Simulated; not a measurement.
# K3SBr (built on the sites of a database entry of K3BrO): following an unstable mode, part 2 of 2

Aim: this structure of K3SBr (built on the sites of a database entry of K3BrO) is to be tested for unstable modes, and one is followed downhill.

DFT PBEsol, scalar-relativistic, plane waves, PAW.

So far, highest frequency on the path or at a solved wavevector (cm⁻¹): step 2 (phonons on a q mesh) 270. Also lowest frequency on the path (cm⁻¹): step 2 -59.2.

The structure was built from a prototype and need not be the compound's stable phase.

## (6) Relaxation from the frozen mode

Starting from the lowest point found, all atoms and the cell are let go, so that strain and other modes of the same symmetry can join in.

input.yaml

```yaml
crystal:
  lattice:
    - [5.9008926545, 5.9008926545, 0.0]
    - [5.9008926545, 0.0, 5.9008926545]
    - [5.9008926545, 0.0, -5.9008926545]
  atoms:
    - { symbol: K, position: [0.0718982862, 0.1781017138, 0.6781017138] }
    - { symbol: K, position: [-0.0718982862, 0.8218982862, 0.3218982862] }
    - { symbol: K, position: [0.5, 0.6781017138, 0.75] }
    - { symbol: K, position: [0.5, 0.3218982862, 0.25] }
    - { symbol: K, position: [-0.0718982862, 0.75, 0.8218982862] }
    - { symbol: K, position: [0.0718982862, 0.25, 0.1781017138] }
    - { symbol: Br, position: [0.5, 0.25, 0.75] }
    - { symbol: Br, position: [0.5, 0.75, 0.25] }
    - { symbol: S, position: [0.0, 0.5, 0.5] }
    - { symbol: S, position: [0.0, 0.0, 0.0] }
kpoints:
  mp_grid: { grid: [4, 4, 4] }
hamiltonian:
  xc: pbesol
scf:
  occupations: { method: fixed }
output:
  forces: true
  stress: true
  eigenvalues: true
relax:
  adjacent_minimum: "off"
  f_tol: 0.002
  max_steps: 120
  cell: { stress_tol: 0.03 }
```

Run with:

```bash
$ dft run input.yaml --threads 8 --pin off --max-ram 14336MiB --backend cpu --events-out ev --progress --plain --runs-dir out
```

Numbers of over 12 decimals in the logs are rounded to 6 here.

The log of the run:

```text
[...]
Crystal: 10 atoms, lattice volume = 410.944 Å³
Basis set: ecut = 420 eV, 7991 PW (Γ), exchange–correlation on 120×120×120 points (8 copies of the dense FFT grid, shifted against one another)
Bands: 50, of which v1, the nominal top of the filled ones, is band 40 counted from 1 (39 counted from 0)
Symmetry: 12 space group operations
[...]
k-points: 13 of 64
[...]
SCF iter   1: F=—  HF=-16351.298319 eV  |F-HF|=—  |Δ(HF+E_count)|=         —  Δρ=2.37e-3  dr2=5.34e-2  ethr=1.77e-3  ⟨swp⟩=5.2  Hψ=2500  notcnv=0  defer=83
[...]
SCF iter   7: F=-16351.281000 eV  HF=-16351.281000 eV  |F-HF|=4.10e-8  |Δ(HF+E_count)|=   4.71e-7  Δρ=1.35e-6  dr2=1.32e-8  ethr=1.25e-10  ⟨swp⟩=18.4  Hψ=4210  notcnv=0
SCF 1 converged in 7 iterations: F = -16351.281000 eV  dr2 = 1.32e-8
[...]
relax step   1: F+E_penalty+E_count = -16351.28100003 eV  Δ(F+E_penalty+E_count) = +0.000e0 eV  max|allowed force component| = 1.172e-1 eV/Å  Δτ_max = 0.0000 Å  P = -0.512 GPa  Ω = 410.944 Å³  (7 SCF iters, dr2 threshold 1.00e-7 eV, accepted)
Crystal: 10 atoms, lattice volume = 404.618 Å³
Basis set: ecut = 420 eV, 7817 PW (Γ), exchange–correlation on 120×120×120 points (8 copies of the dense FFT grid, shifted against one another)
[...]
iter 1 solved again at ethr=4.30e-5 eV; its pass at ethr=3.10e-3 eV (dr2=3.44e-2 eV) is discarded
[...]
SCF iter   6: F=-16351.367031 eV  HF=-16351.367031 eV  |F-HF|=1.70e-7  |Δ(HF+E_count)|=   3.66e-6  Δρ=4.62e-6  dr2=1.03e-7  ethr=1.07e-9  ⟨swp⟩=13.5  Hψ=3624  notcnv=0
SCF 2 converged in 6 iterations: F = -16351.367031 eV  dr2 = 1.03e-7
relax step   2: F+E_penalty+E_count = -16351.36703098 eV  Δ(F+E_penalty+E_count) = -8.603e-2 eV  max|allowed force component| = 1.099e-1 eV/Å  Δτ_max = 0.0716 Å  P = -0.421 GPa  Ω = 404.618 Å³  energy of the carried Pulay correction = +1.125e-4 eV  (6 SCF iters, dr2 threshold 8.58e-7 eV, accepted)
Crystal: 10 atoms, lattice volume = 388.765 Å³
Basis set: ecut = 420 eV, 7631 PW (Γ), exchange–correlation on 120×120×120 points (8 copies of the dense FFT grid, shifted against one another)
[...]
SCF iter   6: F=-16351.518760 eV  HF=-16351.518759 eV  |F-HF|=9.75e-7  |Δ(HF+E_count)|=   2.87e-5  Δρ=8.33e-6  dr2=3.47e-7  ethr=9.43e-10  ⟨swp⟩=12.7  Hψ=4160  notcnv=0
SCF 3 converged in 6 iterations: F = -16351.518760 eV  dr2 = 3.47e-7
relax step   3: F+E_penalty+E_count = -16351.51875999 eV  Δ(F+E_penalty+E_count) = -1.517e-1 eV  max|allowed force component| = 2.346e-2 eV/Å  Δτ_max = 0.1950 Å  P = -0.044 GPa  Ω = 388.765 Å³  energy of the carried Pulay correction = +4.022e-4 eV  (6 SCF iters, dr2 threshold 7.55e-7 eV, accepted)
[...]
relax step   4: F+E_penalty+E_count = -16351.52282699 eV  Δ(F+E_penalty+E_count) = -4.067e-3 eV  max|allowed force component| = 2.185e-2 eV/Å  Δτ_max = 0.0569 Å  P = +0.004 GPa  Ω = 385.797 Å³  energy of the carried Pulay correction = +4.578e-4 eV  (6 SCF iters, dr2 threshold 4.47e-8 eV, accepted)
[...]
relax step   5: F+E_penalty+E_count = -16351.52525432 eV  Δ(F+E_penalty+E_count) = -2.427e-3 eV  max|allowed force component| = 1.421e-3 eV/Å  Δτ_max = 0.0198 Å  P = -0.028 GPa  Ω = 386.202 Å³  energy of the carried Pulay correction = +4.502e-4 eV  (6 SCF iters, dr2 threshold 2.98e-8 eV, accepted)
[...]
relax step   6: F+E_penalty+E_count = -16351.52544753 eV  Δ(F+E_penalty+E_count) = -1.932e-4 eV  max|allowed force component| = 1.647e-4 eV/Å  Δτ_max = 0.0004 Å  P = -0.009 GPa  Ω = 385.408 Å³  energy of the carried Pulay correction = +4.651e-4 eV  (6 SCF iters, dr2 threshold 5.64e-9 eV, accepted)
[...]
SCF iter   4: F=-16351.524921 eV  HF=-16351.524921 eV  |F-HF|=2.18e-11  |Δ(HF+E_count)|=  2.91e-11  Δρ=1.33e-7  dr2=3.04e-11  ethr=1.00e-12  ⟨swp⟩=16.6  Hψ=4765  notcnv=0
SCF 7 converged in 4 iterations: F = -16351.524921 eV  dr2 = 3.04e-11
relax step   7: F+E_penalty+E_count = -16351.52492072 eV  Δ(F+E_penalty+E_count) = +5.268e-4 eV  max|allowed force component| = 1.667e-4 eV/Å  Δτ_max = 0.0000 Å  P = -0.008 GPa  Ω = 385.408 Å³  stress off target by 1.30e-2 GPa  SCF on the basis re-selected at this cell (its energy is not comparable with the rows above)  (4 SCF iters)
basis re-selected at this cell: Δ(F+E_penalty+E_count) = +5.268e-4 eV, ΔP = +0.001 GPa vs the last step (what re-selecting the basis moved, of the pressure what is left beyond the Pulay correction that the steps carried, after the strain that the cell walked since its last selection, with what the two solves' SCF thresholds leave and, on support functions, any second-order correction that the steps lacked; it is no m [...]
SCF converged after 4 iterations
Free energy (F): -16351.524921 eV
[...]
Internal energy: -16351.524921 eV  (E = F + TS)
E sigma→0 (E₀):  -16351.524921 eV
Fermi energy:    2.206054 eV
[...]
--- Forces (eV/Å), atoms counted from 1 ---
  atom   1  K     -0.00016670     0.00016670    -0.00000000
  atom   2  K      0.00016670    -0.00016670     0.00000000
  atom   3  K     -0.00016670     0.00000000    -0.00016670
  atom   4  K      0.00016670    -0.00000000     0.00016670
  atom   5  K      0.00000000    -0.00016670    -0.00016670
  atom   6  K     -0.00000000     0.00016670     0.00016670
  atom   7  Br    -0.00000000     0.00000000     0.00000000
  atom   8  Br     0.00000000    -0.00000000    -0.00000000
  atom   9  S      0.00000000    -0.00000000    -0.00000000
  atom  10  S     -0.00000000     0.00000000     0.00000000
  max |Σ_I F_I| component: 7.14e-19 eV/Å
--- Stress (GPa, compression-positive) ---
       -0.008057      -0.002481       0.002481
       -0.002481      -0.008057       0.002481
        0.002481       0.002481      -0.008057
  P = ⅓ Tr σ = -0.0081 GPa (-0.081 kbar)
--- Band table (eV; the first three rows and the last of 13) ---
  k-point 0: bands = [... 36 lower, 1.6319, 2.1662, 2.1662, 2.2061, 4.0129, 6.1767, 6.1767, 6.7322, ... 6 higher]
  k-point 1: bands = [... 36 lower, 1.7237, 2.0394, 2.0756, 2.1212, 4.4716, 6.3059, 6.3365, 6.3438, ... 6 higher]
  k-point 2: bands = [... 36 lower, 1.8704, 1.8704, 1.9252, 1.9252, 5.4100, 5.4100, 6.5770, 6.5770, ... 6 higher]
  k-point 12: bands = [... 36 lower, 1.8557, 1.8557, 1.8937, 1.8937, 5.5843, 5.5843, 6.4498, 6.4498, ... 6 higher]
--- Relaxed structure (6 steps of the walk, 6 accepted, 1 SCFs on fresh bases) ---
  F+E_penalty+E_count = -16351.52492072 eV   max|allowed force component| = 1.667e-4 eV/Å   (the final SCF, on the basis selected at the relaxed cell)
  cell:  # Å, volume = 385.4077 Å³
    - [5.732113, 5.732113, 0.088534]
    - [5.820647, -6.938893903907228e-18, 5.820647]
    - [5.732113, -0.088534, -5.732113]
  atoms:
    - { symbol: K, position: [0.108238, 0.141762, 0.641762] }
    - { symbol: K, position: [-0.108238, 0.858238, 0.358238] }
    - { symbol: K, position: [0.5, 0.641762, 0.750000] }
    - { symbol: K, position: [0.5, 0.358238, 0.250000] }
    - { symbol: K, position: [-0.108238, 0.75, 0.858238] }
    - { symbol: K, position: [0.108238, 0.25, 0.141762] }
    - { symbol: Br, position: [0.5, 0.250000, 0.75] }
    - { symbol: Br, position: [0.5, 0.750000, 0.250000] }
    - { symbol: S, position: [-7.250602028496811e-19, 0.5, 0.5] }
    - { symbol: S, position: [-7.055434806409148e-19, -1.9154403087712396e-19, -5.443157711975816e-19] }
```

The job ended after 15 s (8 threads of Arm Neoverse V2, shared host; peak memory 1.3 GiB; 1.8 min of CPU time).

Relaxation path:

| step | energy less that of the first step (eV) | largest force component (eV/Å) | pressure (GPa) | volume (Å³) |
| --- | --- | --- | --- | --- |
| 1 | 0.0000 | 0.1172 | -0.51 | 410.94 |
| 2 | -0.0860 | 0.1099 | -0.42 | 404.62 |
| 3 | -0.2378 | 0.0235 | -0.04 | 388.77 |
| 4 | -0.2418 | 0.0218 | 0.00 | 385.80 |
| 5 | -0.2443 | 0.0014 | -0.03 | 386.20 |
| 6 | -0.2444 | 0.0002 | -0.01 | 385.41 |
| 7* | -0.2439 | 0.0002 | -0.01 | 385.41 |

Relaxation steps marked * repeat the geometry before them on a plane-wave basis chosen anew for their cell, so energy and pressure can jump there.

The run keeps the 12 symmetry operations that it works with, so distortions that break them were not tested.

```
conventional cell, symmetrised  before   after  change
                         a (Å)   8.345   8.232  -1.4 %
                         b (Å)   8.345   8.232  -1.4 %
                         c (Å)  20.441  19.703  -3.6 %
              volume (Å³/atom)   41.09   38.54  -6.2 %
```

The atoms that moved most (Å, as changes of fractional coordinates times the final cell):

| atom | dx | dy | dz | length |
| --- | --- | --- | --- | --- |
| K1 | -0.212 | 0.212 | 0.000 | 0.299 |
| K2 | 0.212 | -0.212 | 0.000 | 0.299 |
| K5 | 0.000 | -0.212 | -0.212 | 0.299 |
| K3 | -0.212 | 0.000 | -0.212 | 0.299 |
| K6 | 0.000 | 0.212 | 0.212 | 0.299 |
| K4 | 0.212 | 0.000 | 0.212 | 0.299 |

Final coordinates:

```xyz
10
Lattice="5.7321 5.7321 0.0885 5.8206 0.0000 5.8206 5.7321 -0.0885 -5.7321" Properties=species:S:1:pos:R:3 pbc="T T T"
K     5.1242    0.5636   -2.8439
K     6.4285   -0.6521    2.9325
K    10.9006    2.7997   -0.5193
K     6.3843    2.8439    0.6964
K     8.6646   -0.6964   -0.5636
K     2.8882    0.6079    0.6521
Br    8.6203    2.7997   -2.7997
Br    8.6646    2.8439    2.9767
S     5.7764   -0.0443    0.0443
S     0.0000    0.0000    0.0000
```

This step gave:

* pressure: -0.008057 GPa
* gap on the k-mesh: 1.807 eV
* volume per atom: 38.54 Å³

The distorted start has space group R-3c; the relaxation ends in R-3c.

## (7) Summary of results

- unstable mode of the parent: q = (-0.5, -0.5, -0.5), 59i cm⁻¹
- depth at the lowest point sampled: 42.0 meV/atom
- largest atomic shift at that point: 0.6 Å
- space group reached (within 0.01 Å): R-3c
- energy gained over the parent (first relaxation, on the mesh of the frozen mode): 66.4 meV/atom
- volume per atom, phase reached: 38.5 Å³
- gap on the k-mesh, phase reached: 1.81 eV

What this shows: Along this mode the structure falls into R-3c, 66.4 meV/atom below the parent. At the parent's cell the well is 42.04 meV/atom deep on the steps tried, with its lowest point at a shift of 0.6 Å. That is the last step tried, so the steps alone don't bracket the bottom of the well. Relaxing atoms and cell changes the gain by +24.39 meV/atom against the lowest step (energies at zero smearing). The modes of the phase reached were not computed on this path. Of the 4 patterns followed to their end from this parent, this one ends 9.69 meV/atom above the lowest, Imma. Each path keeps the symmetry of its pattern, so a lower phase may lie along a pattern not tried. The starting cell was built on a prototype and not taken from a measurement, so the phase need not exist.

[Logs are printed without paths, hosts, clocks, repeated set-up lines and the standing remarks that a program may print on its own settings, such as how far it seeks lower states.]

[Hosts, paths, dates, database ids (printed as entryN), source tags and the programs' standing remarks are cut or masked in the printed files.]
